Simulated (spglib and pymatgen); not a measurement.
# Ti$_{3}$Sn in P6₃/mmc

Space group P6₃/mmc (No. 194); a = 5.9122 Å, b = 5.9122 Å, c = 4.7562 Å, α = 90.00°, β = 90.00°, γ = 120.00°

| atom | site | symmetry | x | y | z |
|---|---|---|---|---|---|
| Ti | 6h | mm2 | 0.3285 | 0.1643 | 0.2500 |
| Sn | 2c | -6m2 | 0.3333 | 0.6667 | 0.2500 |

The cell is strained by -3 % along [111]; perpendicular directions and fractional coordinates are kept.

Q: Give the symmetry of the changed crystal and its independent sites.

A: Monoclinic, point group 2/m (order 4, from 24), Pearson symbol mS16. (No energy is implied.) Sites in one of the equivalent settings:

Space group C2/c (No. 15); a = 5.805 Å, b = 10.240 Å, c = 4.701 Å, α = γ = 90.00°, β = 91.70°

```csv
atom,site,symmetry,x,y,z
Ti,8f,1,0.2464,0.0821,0.2500
Ti,4e,2,0.0000,0.1643,0.7500
Sn,4e,2,0.0000,0.3333,0.2500
```

Coordinates from mp-21030 of the Materials Project (computed, not measured). Analysis: spglib and pymatgen, 0.01 Å.
